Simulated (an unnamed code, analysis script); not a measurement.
```json
{"subject": "Free-standing square Rh monolayer, spacing 3.288 Å: energy against the total moment", "lattice_ang": [[3.288, 0.0, 0.0], [0.0, 3.288, 0.0], [0.0, 0.0, 14.0]], "atoms": [["Rh", 0.0, 0.0, 0.5]], "method": "PBEsol, PAW set soft_1 (files made for PBE); collinear runs at fixed total moment and in a field on the spins (and 4 further levels or steps)", "program": "unnamed code and analysis script 1", "settings_of_one_run": "cutoff 420 eV, 16×16×1 k-mesh, Fermi-Dirac occupations, smearing width 0.1 eV", "notes": "The program’s warnings: negative dielectric reading. Among the fixed moments, E(M) falls 213 meV below the state without spin and is lowest near 1.667 μB on this grid. The cell was taken as built, with atoms unrelaxed. In doubt: the program’s search for lower states was switched off, so a lower magnetic state than those reached may exist.", "results": {"state_of_the_free_run": "ferromagnetic", "net_moment_of_the_free_run": "1.75 μB", "energy_of_the_free_run_from_the_state_without_spin": "-216 meV a cell", "lowest_of_the_fixed_moments_tried": "M = 1.667 μB, -213 meV", "dm_db_between_0_and_300_t": "0.0567 μB a cell per 1000 T"}}
```

```json
{"subject": "Free-standing square Os monolayer, spacing 2.603 Å: energy against the total moment", "lattice_ang": [[2.603, 0.0, 0.0], [0.0, 2.603, 0.0], [0.0, 0.0, 14.0]], "atoms": [["Os", 0.0, 0.0, 0.5]], "method": "PBE, PAW set soft_1; collinear runs at fixed total moment and in a field on the spins (and 4 further levels or steps)", "program": "unnamed code and analysis script 1", "settings_of_one_run": "cutoff 420 eV, 21×21×1 k-mesh, Fermi-Dirac occupations, smearing width 0.1 eV", "notes": "The cell was taken as built, with atoms unrelaxed. In doubt: the program’s search for lower states was switched off, so a lower magnetic state than those reached may exist.", "results": {"state_of_the_free_run": "non-magnetic", "net_moment_of_the_free_run": "0 μB", "energy_of_the_free_run_from_the_state_without_spin": "0 meV a cell", "lowest_of_the_fixed_moments_tried": "M = 0 μB, 0 meV", "dm_db_between_0_and_100_t": "1.60 μB a cell per 1000 T"}}
```

```json
{"subject": "Stoner picture of a free-standing square Re monolayer, spacing 2.904 Å", "lattice_ang": [[2.904, 0.0, 0.0], [0.0, 2.904, 0.0], [0.0, 0.0, 14.0]], "atoms": [["Re", 0.0, 0.0, 0.5]], "method": "LDA, PAW set soft_1 (files made for PBE); collinear runs at fixed total moment and in a field on the spins (and 4 further levels or steps)", "program": "unnamed code and analysis script 1", "settings_of_one_run": "cutoff 420 eV, 19×19×1 k-mesh, Fermi-Dirac occupations, smearing width 0.1 eV", "notes": "I·N/2 = 1.3 is over 1, so the state without spin is unstable to a uniform moment. The cell was taken as built, with atoms unrelaxed. In doubt: the program’s search for lower states was switched off, so a lower magnetic state than those reached may exist.", "results": {"state_of_the_free_run": "ferromagnetic", "net_moment_of_the_free_run": "0.971 μB", "energy_of_the_free_run_from_the_state_without_spin": "-22.0 meV a cell", "lowest_of_the_fixed_moments_tried": "M = 0.955 μB, -22.0 meV", "dm_db_between_0_and_500_t": "0.349 μB a cell per 1000 T"}}
```

Measured cost of this study's runs, whether or not they are used above (unnamed code, 1 atom, cutoff 420 eV), on shared hosts:

| run | level | formula | k-mesh | hardware | runs | wall time |
| --- | --- | --- | --- | --- | --- | --- |
| SCF | LDA, spin-polarised | Re | 8×8×1 | 2 threads of Arm Neoverse V2 | 1 | 2.4 s |
| SCF, from a saved state | LDA, spin-polarised | Re | 19×19×1 | 2 threads of Arm Neoverse V2 | 1 | 2.7 s |
| SCF | LDA | Re | 19×19×1 | 1 thread of Arm Neoverse V2 | 2 | 2.6 to 2.9 s each |
| SCF | LDA, spin-polarised | Re | 19×19×1 | 1 thread of Arm Neoverse V2 | 15 | 5.6 to 12 s each |
| SCF | PBE, spin-polarised | Os | 9×9×1 | 2 threads of Arm Neoverse V2 | 1 | 2.5 s |
| SCF | PBE, spin-polarised | Os | 21×21×1 | 2 threads of Arm Neoverse V2 | 1 | 7.3 s |
| SCF | PBE | Os | 21×21×1 | 1 thread of Arm Neoverse V2 | 2 | 3.2 to 3.8 s each |
| SCF | PBE, spin-polarised | Os | 21×21×1 | 1 thread of Arm Neoverse V2 | 16 | 5.9 to 17 s each |
| SCF | PBEsol, spin-polarised | Rh | 7×7×1 | 2 threads of Arm Neoverse V2 | 1 | 1.6 s |
| SCF, from a saved state | PBEsol, spin-polarised | Rh | 16×16×1 | 2 threads of Arm Neoverse V2 | 1 | 3.1 s |
| SCF | PBEsol | Rh | 16×16×1 | 1 thread of Arm Neoverse V2 | 2 | 3.2 to 3.5 s each |
| SCF | PBEsol, spin-polarised | Rh | 16×16×1 | 1 thread of Arm Neoverse V2 | 13 | 6.8 to 13 s each |

Each time is that of one step. Some steps read the files of earlier runs, which need not all be listed here.

[Logs and program files are shortened in this print: banners, set-up blocks, solver, clock and traceback lines can be left out without a mark of their own.]

[Logs are printed without paths, hosts, clocks, repeated set-up lines and the standing remarks that a program may print on its own settings, such as how far it seeks lower states.]

[Hosts, paths, dates, database ids (printed as entryN), source tags and the programs' standing remarks are cut or masked in the printed files.]
